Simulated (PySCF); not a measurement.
Gas-phase reaction: InI3 + Cl + 3 H ⇌ InCl + 3 HI

Computed with PySCF and rigid-rotor harmonic-oscillator thermochemistry at 1 bar. † marks an energy on the PBE0/def2-TZVP geometry and frequencies; other levels use their own. CCSD(T) freezes the core. Open shells (unrestricted): Cl (multiplicity 2, electronic degeneracy 6), H (multiplicity 2); the rest are closed-shell singlets. Spin-orbit splitting is ignored; it lowers the true energy and changes the entropy of Cl. B3LYP is the form with VWN-RPA correlation. I, In: scalar-relativistic def2 core potential, no spin-orbit coupling. CCSD(T) isn't extrapolated to the basis-set limit; its ΔH°(298 K) is -609.2 kJ in def2-SVP and -663.2 kJ in def2-TZVPP. The harmonic model lacks anharmonicity and excited electronic states, which grow with temperature; levels with a mode under 35 cm⁻¹ are left out. Soft modes under 120 cm⁻¹ make the harmonic entropy rough for InI3.

ΔH° and ΔS° at 298 K: B3LYP/def2-TZVP† -701 kJ, -44 J/K; BLYP/def2-TZVP† -717 kJ, -44 J/K; CCSD(T)/def2-TZVPP† -663 kJ, -44 J/K; PBE/def2-SVP -662 kJ, -46 J/K; r2SCAN/def2-TZVP† -646 kJ, -44 J/K.

Task: With the heat capacities included, give log10 K (1 bar) at 500, 600, 1000, 1200, 1600 K from B3LYP/def2-TZVP†, BLYP/def2-TZVP†, CCSD(T)/def2-TZVPP†, PBE/def2-SVP, r2SCAN/def2-TZVP†.

Result: 
| T (K) | B3LYP/def2-TZVP† | BLYP/def2-TZVP† | CCSD(T)/def2-TZVPP† | PBE/def2-SVP | r2SCAN/def2-TZVP† |
|---|---|---|---|---|---|
| 500 | 70.7 | 72.3 | 66.8 | 66.5 | 65.0 |
| 600 | 58.3 | 59.7 | 55.0 | 54.8 | 53.6 |
| 1000 | 33.3 | 34.1 | 31.3 | 31.1 | 30.4 |
| 1200 | 26.9 | 27.6 | 25.3 | 25.1 | 24.6 |
| 1600 | 18.9 | 19.4 | 17.7 | 17.5 | 17.1 |
